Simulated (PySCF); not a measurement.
Gas-phase reaction: Si(NH2)4 + 3 HCl → SiCl3NH2 + 3 NH3

Energies from PySCF, thermal terms from the rigid-rotor harmonic-oscillator model, ideal gas at 1 bar. † marks an energy on the PBE0/def2-TZVP geometry and frequencies; other levels use their own. CCSD(T) freezes the core. 6-31G* has spherical d functions here. All species are closed-shell singlets. B3LYP is the form with VWN-RPA correlation. Si(NH2)4, SiCl3NH2: computed as isolated molecules; such fragments, hydroxides, amides, oligomers or adducts are transient or little studied in the gas. CCSD(T) isn't extrapolated to the basis-set limit. The harmonic model lacks anharmonicity and excited electronic states, which grow with temperature; levels with a mode under 35 cm⁻¹ are left out. Internal rotation in Si(NH2)4, SiCl3NH2 is treated as a harmonic vibration of one conformer, which makes the entropy rough.

| level | ΔE electronic, kJ | ΔH°(298 K), kJ | ΔS°(298 K), J/K | ΔG°(2000 K), kJ |
|---|---|---|---|---|
| B3LYP/6-31G* | -124 | -101 | 41 | -132 |
| B3LYP/def2-TZVP† | -107 | -85 | 40 | -118 |
| CCSD(T)/def2-SVP† | -106 | -84 | 40 | -117 |
| HF/6-31G* | -124 | -98 | 42 | -133 |
| M06-2X/def2-TZVP† | -97 | -75 | 40 | -108 |
| PBE0/def2-SVP† | -120 | -98 | 40 | -131 |
| PBE0/def2-TZVP | -118 | -96 | 40 | -129 |
| ωB97M-V/def2-TZVP† | -110 | -89 | 40 | -121 |
| ωB97X-V/def2-TZVP† | -110 | -88 | 40 | -121 |
ΔH° is lowest at B3LYP/6-31G* and highest at M06-2X/def2-TZVP†. No reference value is set beside these.
